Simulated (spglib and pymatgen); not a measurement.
**NdGaO₃ in Pnma**

Space group Pnma (No. 62); a = 5.6159 Å, b = 7.8017 Å, c = 5.4712 Å, α = 90.00°, β = 90.00°, γ = 90.00°

```
atom  site  symmetry       x       y       z
----  ----  --------  ------  ------  ------
Nd      4c       .m.  0.0518  0.2500  0.4869
Ga      4a        -1  0.0000  0.0000  0.0000
O       8d         1  0.2929  0.0468  0.2082
O       4c       .m.  0.0228  0.7500  0.0874
```

Decompose the zone-centre vibrations into irreducible representations and say which are IR or Raman active.

Point group mmm, 20 atoms in the primitive cell, 60 modes. Γ = 7Ag + 5B1g + 7B2g + 5B3g + 8Au + 10B1u + 8B2u + 10B3u. Acoustic: B1u + B2u + B3u. IR active: 9B1u + 7B2u + 9B3u. Raman active: 7Ag + 5B1g + 7B2g + 5B3g. Silent: 8Au. (Labels as in phonopy's character tables, standard setting.)

Coordinates from mp-3196 of the Materials Project (computed, not measured). (spglib and pymatgen; tolerance 0.01 Å.)
